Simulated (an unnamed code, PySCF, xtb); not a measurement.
Noncovalent pair: AsH3 (SMILES [AsH3]) (first 4 atoms) with CH3NO (SMILES NC=O); geometry from B3LYP-D3(BJ)/def2-TZVP, rigid monomers moved along the line of their centres of mass till As1···H8 is 2.59 Å.
(charge 0, multiplicity 1):
| atom | x (Å) | y (Å) | z (Å) |
|---|---|---|---|
| As | -0.0239 | -0.1165 | 0.0247 |
| H | -0.0319 | 1.4013 | 0.0242 |
| H | -0.1370 | -0.2069 | -1.4965 |
| H | 1.4915 | -0.2007 | 0.0059 |
| N | -0.6416 | -0.7481 | 3.2753 |
| C | 0.3230 | 0.1666 | 3.5218 |
| O | 0.9438 | 0.7693 | 2.6716 |
| H | -0.8831 | -0.9634 | 2.3183 |
| H | -1.1202 | -1.2121 | 4.0265 |
| H | 0.5002 | 0.3201 | 4.6017 |

Counterpoise-corrected where a basis set is named; no monomer relaxation. Rows marked so take none.

Rows in 3-21G, 6-31G* carry no dispersion term and start afresh at each structure (6-31G* with six Cartesian d functions); the Pople sets are all-electron and without relativity.

Programs: unnamed code (Gaussian orbitals); PySCF for 3-21G rows, 6-31G* rows; xtb for the GFN methods. Each number belongs to the level named beside it.

**Question.** One of these levels gives -6.61 kcal/mol for the interaction energy. Which?
A. B3LYP/3-21G (no counterpoise)
B. BP86/6-31G* (no counterpoise)
C. PBE/def2-TZVPPD
D. GFN1-xTB

**Answer.** A, B3LYP/3-21G (no counterpoise). The others give -10.82 (GFN1-xTB), -1.48 (PBE/def2-TZVPPD), -2.20 (BP86/6-31G* (no counterpoise))

The unnamed code is a program for electronic structure.
